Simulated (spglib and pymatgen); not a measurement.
## Ca(CdAu2)2 in I4/mmm

```cif
data_Au8Ca2Cd4
_chemical_formula_sum 'Ca2 Cd4 Au8'
_space_group_name_H-M_alt 'I4/mmm'
_space_group_IT_number 139
_space_group_name_Hall '-I 4 2'
_cell_length_a 7.17208
_cell_length_b 7.17208
_cell_length_c 5.55245
_cell_angle_alpha 90.000
_cell_angle_beta 90.000
_cell_angle_gamma 90.000
loop_
_atom_site_label
_atom_site_type_symbol
_atom_site_symmetry_multiplicity
_atom_site_Wyckoff_symbol
_atom_site_fract_x
_atom_site_fract_y
_atom_site_fract_z
_atom_site_occupancy
Ca1 Ca 2 a 0.00000 0.00000 0.00000 1
Cd1 Cd 4 d 0.00000 0.50000 0.25000 1
Au1 Au 8 h 0.30365 0.30365 0.00000 1
```

**Question.** What layers does a cut along (001) meet, and what is the surface unit cell?

**Answer.** Surface mesh 7.172 Å × 7.172 Å, angle 90.0°, area 51.44 Å². The stacking repeats (up to a lateral shift) every 2.776 Å. Layers (atoms within 0.1 Å grouped), per mesh:

```csv
layer,height (Å),atoms,gap to next (Å)
1,0.00,Au4 Ca,1.39
2,1.39,Cd2,1.39
```

Structure: Materials Project mp-1078064, relaxed with DFT. By spglib and pymatgen, symprec 0.01 Å.
